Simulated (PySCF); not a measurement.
Gas-phase reaction: 6 BHCl2 = 4 BCl3 + B2H6

Method: PySCF energies plus ideal-gas RRHO corrections (1 bar). † marks an energy on the PBE0/def2-TZVP geometry and frequencies; other levels use their own. CCSD(T) freezes the core. 6-31G* has spherical d functions here. All species are closed-shell singlets. B3LYP is the form with VWN-RPA correlation. CCSD(T) isn't extrapolated to the basis-set limit; its ΔH°(298 K) is -69.4 kJ in def2-SVP and -70.3 kJ in def2-TZVPP. The harmonic model lacks anharmonicity and excited electronic states, which grow with temperature; levels with a mode under 35 cm⁻¹ are left out.

| level | ΔE electronic, kJ | ΔH°(298 K), kJ | ΔS°(298 K), J/K | ΔG°(1000 K), kJ |
|---|---|---|---|---|
| B3LYP/6-31G* | -46 | -38 | -219 | 176 |
| CCSD(T)/def2-TZVPP† | -80 | -70 | -217 | 142 |
| M06-2X/def2-TZVP† | -82 | -73 | -217 | 140 |
| PBE/def2-TZVP† | -105 | -96 | -217 | 117 |
| PBE0/def2-TZVP | -102 | -93 | -217 | 120 |
| r2SCAN/def2-TZVP† | -107 | -98 | -217 | 115 |
ΔH° is lowest at r2SCAN/def2-TZVP† and highest at B3LYP/6-31G*. No reference value is set beside these.
